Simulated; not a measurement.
The program is run on ZnAu (P1, 2 atoms in the cell), and the run fails. The aim is a self-consistent single point with DFT, PBEsol, plane waves, default PAW files made with PBE.

Cell that was meant: a = 3.1500 Å, b = 3.1500 Å, c = 3.1500 Å, α = 90.00°, β = 90.00°, γ = 90.00°.

Part of the input:

Input for the program:
```yaml
  pseudopotentials: { kind: paw }
scf:
  occupations: { method: cold, width: 0.1 }
  max_iter: 4
output:
  forces: true
  eigenvalues: true
```

Output (repeated stretches shortened):

```
SCF iter   1: F=—  HF=-16288.446944 eV  |F-HF|=—  |Δ(HF+E_count)|=         —  Δρ=5.06e-3  dr2=5.20e-3  ethr=1.77e-3  ⟨swp⟩=5.0  Hψ=42381  notcnv=0
all-band conjugate gradients solve this SCF's bands
preconditioner: auto → none
SCF iter   2: F=—  HF=-16288.446522 eV  |F-HF|=—  |Δ(HF+E_count)|=   4.22e-4  S|Δr|=    0.00e0  Δρ=1.55e-3  dr2=5.27e-4  ethr=1.68e-5  ⟨swp⟩=3.7  Hψ=64873  notcnv=0
SCF iter   3: F=—  HF=-16288.446369 eV  |F-HF|=—  |Δ(HF+E_count)|=   1.53e-4  S|Δr|=    0.00e0  Δρ=1.24e-3  dr2=3.83e-4  ethr=1.70e-6  ⟨swp⟩=3.3  Hψ=54317  notcnv=0
SCF iter   4: F=—  HF=-16288.446271 eV  |F-HF|=—  |Δ(HF+E_count)|=   9.83e-5  S|Δr|=    0.00e0  Δρ=3.93e-4  dr2=1.84e-5  ethr=1.24e-6  ⟨swp⟩=3.0  Hψ=53036  notcnv=0
Error: did not converge after 4 iterations: dr2 = 1.84e-5 (threshold 1.00e-7), under the density mixer `msr1`, which `scf.mixing.algorithm: auto` chose by the deck's other keys (type `scf.mixing.algorithm: msr1` to keep it); raise `scf.max_iter`, which need not help a stalled SCF, or adjust the mixing (`scf.mixing`) or, under a smearing, its width (`scf.occupations.width`, in either direction: another width is another result); this run sums exchange and correlation on more points than the dense box has (`basis.xc_grid`), where a deck that converges on the dense box may not converge: try another level (where the key is left out runs that use forces, runs that use the stress, [...]
```

Problem. What caused this, and what should be changed?

Solution. The fault is an iteration limit that is too low. The loop is cut before its threshold is met, so whatever is printed at the end is not self-consistent. To fix it, raise the limit, or leave it to the default. The run ended unconverged after 4 iterations.

An input that runs soundly differs in these lines (not the only fix; some lines may just follow from the change or write a value another way):
```diff
-  max_iter: 4
```

With that input, the run converged in 6 iterations: free energy E − TS (on the zero of these files) -16288.4463 eV; Fermi level (on the code's own zero) 16.84 eV; pressure -2.82 GPa; largest force (vector length) 0.151 eV/Å (DFT, PBEsol, plane waves, default PAW files made with PBE).

On the sound input: the starting cell comes from a database of computed structures (which also holds hypothetical and non-ambient phases and stackings), without a prior relaxation at this level. Its atoms were displaced at random from the sites of space group no. 221. The program's pressure includes its estimate of the finite-basis (Pulay) stress.
